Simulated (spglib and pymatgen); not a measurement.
ScCdNi4: a form to analyse

ScCdNi$_{4}$: cubic, a = 6.8211 Å, b = 6.8211 Å, c = 6.8211 Å, α = 90.00°, β = 90.00°, γ = 90.00°.

Problem. Give the spacings of the planes (110) and (3 -1 -1) and the angle between them.

Solution. d(110) = 4.823 Å, d(3 -1 -1) = 2.057 Å, angle between normals 64.8°; both lie in the zone [-1 1 -4].

Problem. Compute d for (-1 0 1) and (1 -1 0) and their interplanar angle.

Solution. d(-1 0 1) = 4.823 Å, d(1 -1 0) = 4.823 Å, angle between normals 120.0°; both lie in the zone [111].

Problem. Give the spacings of the planes (212) and (1 -1 2) and the angle between them.

Solution. d(212) = 2.274 Å, d(1 -1 2) = 2.785 Å, angle between normals 47.1°; both lie in the zone [4 -2 -3].

Structure: Materials Project mp-1077397, relaxed with DFT. By spglib and pymatgen, symprec 0.01 Å.
